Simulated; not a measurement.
Defect: interstitial H in BaWO4 (I4_1/a), charge state +1. Calculation: PBE, PAW (plane waves to 420 eV).

Cell of 96 host sites held at the relaxed PBE lattice; the Γ point alone; Fermi-Dirac width 0.01 eV, spin-restricted; finite-size errors left in. No zero-point or tunnelling terms. Spin-orbit coupling is left out. The charge state is imposed; whether it is stable for some Fermi level was not computed. Sites that were not tried may lie lower.

Image 4 of the converged band (a concerted move, in which H travels most), 0.42 eV above the start, with the true forces in eV/Å:

```xyz
97
Lattice="11.378 0.000 0.000 0.000 11.378 0.000 0.000 0.000 12.866" Properties=species:S:1:pos:R:3:forces:R:3 pbc="T T T"
Ba     2.846    -0.063     3.169    0.0062    0.0017    0.0012
Ba     2.814     5.783     3.073    0.0090   -0.0088   -0.0127
Ba     8.529     0.047     3.202    0.0015   -0.0045   -0.0004
Ba     8.534     5.675     3.165    0.0013    0.0006   -0.0019
Ba     2.854     2.852    -0.018    0.0038   -0.0034   -0.0004
Ba     2.860     8.540    -0.058    0.0029    0.0010   -0.0043
Ba     8.525     2.841     0.025    0.0005   -0.0016   -0.0025
Ba     8.537     8.564     0.007   -0.0005   -0.0012   -0.0045
W      0.011     2.833     3.217    0.0031   -0.0071    0.0019
W     -0.003     8.545     3.170    0.0027   -0.0011   -0.0017
W      5.631     2.897     3.287    0.0232    0.0085   -0.0056
W      5.701     8.523     3.216    0.0019    0.0063   -0.0119
W      0.005     0.011    -0.012    0.0013   -0.0053    0.0012
W      0.003     5.705    -0.026    0.0028    0.0013    0.0053
W      5.682     0.020     0.003    0.0011   -0.0009    0.0009
W      5.704     5.693    -0.038    0.0032   -0.0056   -0.0076
O      3.486     4.121     5.312    0.1356    0.0205    0.0449
O      3.562     9.795     5.390   -0.0035   -0.0176   -0.0058
O      9.179     4.194     5.446    0.0073    0.0006   -0.0031
O      9.226     9.944     5.423   -0.0005   -0.0107    0.0030
O      4.345     3.585     2.239    0.0023    0.0072    0.0017
O      4.354     9.178     2.222    0.0047   -0.0006   -0.0010
O     10.070     3.546     2.224    0.0060    0.0004    0.0061
O     10.036     9.255     2.208    0.0027   -0.0014   -0.0010
O      2.105     1.392     5.473    0.0267    0.0129   -0.0122
O      2.229     7.102     5.447    0.0272   -0.0491    0.0162
O      7.797     1.550     5.444    0.0087   -0.0062   -0.0024
O      7.984     7.239     5.396   -0.0054    0.0010    0.0036
O      1.331     2.133     2.221    0.0018    0.0031    0.0023
O      1.319     7.875     2.149    0.0036   -0.0040    0.0028
O      6.973     2.204     2.317   -0.0097   -0.0285   -0.0182
O      7.012     7.833     2.204   -0.0050    0.0039    0.0032
O      4.877     1.602     4.297   -0.0045    0.0237    0.0222
O      5.052     7.198     4.243   -0.0036   -0.0063    0.0001
O     10.690     1.519     4.221    0.0092    0.0069    0.0030
O     10.717     7.205     4.168    0.0053   -0.0006    0.0008
O      1.317     4.990     0.972   -0.0008    0.0012   -0.0039
O      1.325    10.680     0.980   -0.0022    0.0025   -0.0006
O      7.006     5.000     0.987    0.0023   -0.0026   -0.0027
O      7.001    10.721     1.013    0.0007   -0.0046   -0.0034
O      0.726     4.126     4.245    0.0170    0.0105    0.0041
O      0.697     9.835     4.201    0.0055   -0.0045    0.0001
O      6.294     4.226     4.296    0.0670   -0.0049   -0.0471
O      6.397     9.860     4.197   -0.0011    0.0022   -0.0011
O      4.358     0.705     1.005    0.0002   -0.0037   -0.0010
O      4.365     6.392     0.937   -0.0027    0.0027    0.0005
O     10.063     0.705     0.992    0.0014    0.0006   -0.0008
O     10.074     6.405     0.988    0.0062   -0.0018   -0.0051
Ba    -0.028     2.829     9.677    0.0027   -0.0030   -0.0007
Ba     0.044     8.533     9.655   -0.0039    0.0007   -0.0005
Ba     5.713     2.847     9.661    0.0017   -0.0041    0.0009
Ba     5.695     8.576     9.674    0.0078   -0.0072   -0.0098
Ba    -0.041    -0.055     6.448    0.0109   -0.0007   -0.0036
Ba    -0.053     5.725     6.394   -0.0200    0.0026    0.0012
Ba     5.716    -0.053     6.406    0.0040   -0.0007    0.0045
Ba     6.011     5.870     6.518   -0.0205   -0.0622   -0.0477
W      2.861     0.007     9.624    0.0023    0.0007   -0.0028
W      2.881     5.659     9.531   -0.0027   -0.0049   -0.0025
W      8.528     0.006     9.658   -0.0006    0.0017   -0.0032
W      8.593     5.704     9.728   -0.0091   -0.0001   -0.0178
W      2.790     2.713     6.422    0.0219    0.0089    0.0003
W      2.889     8.481     6.411    0.0120   -0.0177    0.0000
W      8.511     2.858     6.446    0.0046   -0.0113    0.0032
W      8.600     8.586     6.413   -0.0054   -0.0027   -0.0033
O      0.705     1.331    11.856    0.0010    0.0031    0.0002
O      0.736     7.008    11.844    0.0000    0.0010   -0.0042
O      6.374     1.347    11.876    0.0012    0.0007   -0.0019
O      6.412     7.012    11.836   -0.0010   -0.0044    0.0005
O      1.545     0.701     8.612   -0.0054   -0.0051    0.0010
O      1.527     6.343     8.572   -0.0065   -0.0008    0.0013
O      7.207     0.680     8.644    0.0059   -0.0012    0.0011
O      7.293     6.451     8.735    0.0029   -0.0171   -0.0069
O      5.019     4.369    11.826   -0.0004    0.0029   -0.0009
O      4.998    10.070    11.870    0.0011    0.0000    0.0000
O     10.689     4.381    11.843   -0.0022   -0.0057   -0.0053
O     10.690    10.076    11.845    0.0008   -0.0004   -0.0004
O      4.156     4.967     8.449   -0.0125    0.0012   -0.0127
O      4.188    10.704     8.625   -0.0020   -0.0097    0.0009
O      9.886     5.032     8.681   -0.0001   -0.0064   -0.0022
O      9.848    10.684     8.659    0.0032    0.0008   -0.0018
O      2.217     4.331    10.538   -0.0010   -0.0017    0.0005
O      2.172    10.055    10.615   -0.0020   -0.0003    0.0000
O      7.873     4.367    10.686   -0.0054   -0.0021   -0.0027
O      7.832    10.068    10.663    0.0026   -0.0011    0.0002
O      4.096     2.083     7.429    0.0080   -0.0319    0.0170
O      4.225     7.841     7.427    0.0053   -0.0007    0.0034
O      9.844     2.166     7.427    0.0099   -0.0032   -0.0036
O      9.941     7.928     7.404   -0.0038   -0.0062    0.0016
O      3.551     1.324    10.631   -0.0002   -0.0012    0.0000
O      3.579     6.969    10.540   -0.0009   -0.0013   -0.0023
O      9.211     1.337    10.653    0.0026    0.0011   -0.0013
O      9.315     7.000    10.737   -0.0060    0.0068   -0.0056
O      1.516     3.434     7.404    0.0463    0.0062   -0.0164
O      1.567     9.184     7.399   -0.0024   -0.0131   -0.0096
O      7.208     3.564     7.468    0.0093   -0.0145   -0.0059
O      7.224     9.177     7.401   -0.0001    0.0107    0.0056
H      3.605     4.931     5.834   -0.4201    0.2614    0.1699
```
